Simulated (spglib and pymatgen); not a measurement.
```
CELL_PARAMETERS angstrom
     -3.87797     3.87797     3.87797
      3.87797    -3.87797     3.87797
      3.87797     3.87797    -3.87797
ATOMIC_POSITIONS crystal
  K  0.50000 0.00000 0.50000
  K  0.00000 0.50000 0.50000
  K  0.50000 0.50000 0.00000
  Sb 0.00000 0.00000 0.00000
  S  0.64876 0.64876 0.64876
  S  0.35124 0.00000 0.00000
  S  0.00000 0.00000 0.35124
  S  0.00000 0.35124 0.00000
```

Task: Convert this structure to an XYZ file.

Result: 
```xyz
8
Lattice="-3.8780 3.8780 3.8780 3.8780 -3.8780 3.8780 3.8780 3.8780 -3.8780" Properties=species:S:1:pos:R:3 pbc="T T T"
K      0.0000     3.8780     0.0000
K      3.8780     0.0000     0.0000
K      0.0000     0.0000     3.8780
Sb     0.0000     0.0000     0.0000
S      2.5159     2.5159     2.5159
S     -1.3621     1.3621     1.3621
S      1.3621     1.3621    -1.3621
S      1.3621    -1.3621     1.3621
```

Structure: Materials Project mp-9911, relaxed with DFT. (spglib and pymatgen; tolerance 0.01 Å.)
